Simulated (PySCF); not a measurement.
C₅H₆O₂, SMILES C=CO[C@@H]1C=CO1. Atoms are numbered in the order given.

```xyz
13

C     -2.2908     0.0026     0.6685
C     -1.6375     1.0274     0.1180
O     -0.3111     1.0768    -0.2032
C      0.5062     0.1081     0.3297
C      1.9486     0.1261    -0.1159
C      1.7136    -1.0903    -0.6229
O      0.3740    -1.2081    -0.3175
H     -1.8162    -0.9585     0.8778
H     -3.3546     0.1139     0.8873
H     -2.1248     1.9705    -0.1464
H      0.3165    -0.0252     1.4099
H      2.7844     0.8124    -0.0118
H      2.2503    -1.9057    -1.1148
```

Geometry optimised at ωB97X-D3(BJ)/def2-SVP. The structure was generated by enumeration; whether it is a known compound was not checked. One conformer was computed; it need not be the lowest.

All values below come from PBE/pcSseg-1 in PySCF.

GIAO shieldings, no solvent; atoms listed in one row are averaged. δ = σ(ref) − σ: ¹³C against TMS (σ = 182.0 ppm); ¹⁷O against H2O (σ = 334.3 ppm); ¹H against TMS (σ = 31.49 ppm), references at their B3LYP-D3(BJ)/def2-TZVP geometries, non-relativistic.

| nucleus | atoms | count | δ (ppm) |
|---|---|---|---|
| ¹³C | C6 | 1 | 166.7 |
| ¹³C | C2 | 1 | 158.4 |
| ¹³C | C5 | 1 | 111.7 |
| ¹³C | C4 | 1 | 110.8 |
| ¹³C | C1 | 1 | 96.4 |
| ¹⁷O | O7 | 1 | 227.3 |
| ¹⁷O | O3 | 1 | 196.8 |
| ¹H | H13 | 1 | 7.23 |
| ¹H | H10 | 1 | 6.90 |
| ¹H | H11 | 1 | 6.48 |
| ¹H | H12 | 1 | 5.99 |
| ¹H | H8 | 1 | 4.97 |
| ¹H | H9 | 1 | 4.63 |
